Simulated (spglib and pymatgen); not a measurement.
Y$_{2}$Si$_{5}$Ni$_{3}$: a form to analyse

The cell below is in an arbitrary setting: basis, origin, orientation and order of atoms are not standard.

```cif
data_Ni6Si10Y4
_chemical_formula_sum 'Ni6 Si10 Y4'
_space_group_name_H-M_alt 'P 1'
_space_group_IT_number 1
_cell_length_a 11.13922
_cell_length_b 7.87462
_cell_length_c 7.87462
_cell_angle_alpha 137.883
_cell_angle_beta 44.985
_cell_angle_gamma 135.015
loop_
_space_group_symop_operation_xyz
  'x, y, z'
loop_
_atom_site_label
_atom_site_type_symbol
_atom_site_fract_x
_atom_site_fract_y
_atom_site_fract_z
_atom_site_occupancy
Ni1 Ni 0.49171 0.71553 0.26407 1
Ni2 Ni 0.01386 0.35352 0.12608 1
Ni3 Ni 0.23788 0.07754 0.40206 1
Ni4 Ni 0.74554 0.85352 0.62608 1
Ni5 Ni 0.96956 0.57754 0.90206 1
Ni6 Ni 0.49171 0.21553 0.76407 1
Si1 Si 0.99171 0.21553 0.76407 1
Si2 Si 0.44680 0.31311 0.16649 1
Si3 Si 0.25819 0.71553 0.26407 1
Si4 Si 0.23178 0.81311 0.66649 1
Si5 Si 0.53662 0.61795 0.86165 1
Si6 Si 0.72523 0.71553 0.26407 1
Si7 Si 0.75164 0.11795 0.36165 1
Si8 Si 0.25819 0.21553 0.76407 1
Si9 Si 0.72523 0.21553 0.76407 1
Si10 Si 0.99171 0.71553 0.26407 1
Y1 Y 0.09747 0.20237 0.27723 1
Y2 Y 0.62379 0.22869 0.25091 1
Y3 Y 0.88595 0.72869 0.75091 1
Y4 Y 0.35963 0.70237 0.77723 1
```

Question: Reduce this cell to its standard setting and name the space group.

Answer: Orthorhombic, point group mmm, Pearson symbol oI40; the primitive cell holds 20 atoms. Sites, in one of the equivalent choices of origin:

Space group Ibam (No. 72); a = 9.5881 Å, b = 11.1392 Å, c = 5.6590 Å, α = 90.00°, β = 90.00°, γ = 90.00°

```
atom  site  symmetry       x       y       z
----  ----  --------  ------  ------  ------
Y       8j       ..m  0.2632  0.3689  0.0000
Si      4a       222  0.0000  0.0000  0.2500
Si      8g       .2.  0.0000  0.2665  0.2500
Si      8j       ..m  0.3476  0.1075  0.0000
Ni      8j       ..m  0.1120  0.1342  0.0000
Ni      4b       222  0.0000  0.5000  0.2500
```

Coordinates from mp-16914 of the Materials Project (computed, not measured). By spglib and pymatgen, symprec 0.01 Å.
